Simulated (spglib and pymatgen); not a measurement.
A powder of CsPH4(NO)2 is tetragonal.

Simulated powder pattern, Cu Kα1, λ = 1.54056 Å (kinematic, ideal powder, no thermal factors, no anomalous dispersion; the 18 strongest lines at most, above 1 %, up to 2θ = 90°):

```
2θ (°)  I/Imax (%)
------  ----------
16.64           54
22.21           36
22.60           99
22.92           92
23.12           27
24.96          100
28.04           57
31.90           31
32.13           94
32.55           51
35.46           48
35.93           24
36.06           25
36.31           29
42.46           47
42.98           51
46.84           26
57.96           29
```

### Question
Index the lines and give the lattice centring and cell parameters.

### Answer
Centring P, a = b = 5.656 Å, c = 15.722 Å, α = β = γ = 90.00°. Lines: 16.64° (101), 22.21° (110), 22.60° (004), 22.92° (111), 23.12° (103), 24.96° (112), 28.04° (113), 31.90° (114), 32.13° (201), 32.55° (105), 35.46° (210), 35.93° (211), 36.06° (203), 36.31° (115), 42.46° (214), 42.98° (205), 46.84° (222), 57.96° (226). The structure behind the pattern has space group P4₃2₁2 (No. 96); the lines alone need not fix it.

The structure is the DFT-relaxed one (GGA, GGA+U or r2SCAN) of Materials Project entry mp-767240. Analysis: spglib and pymatgen, 0.01 Å.
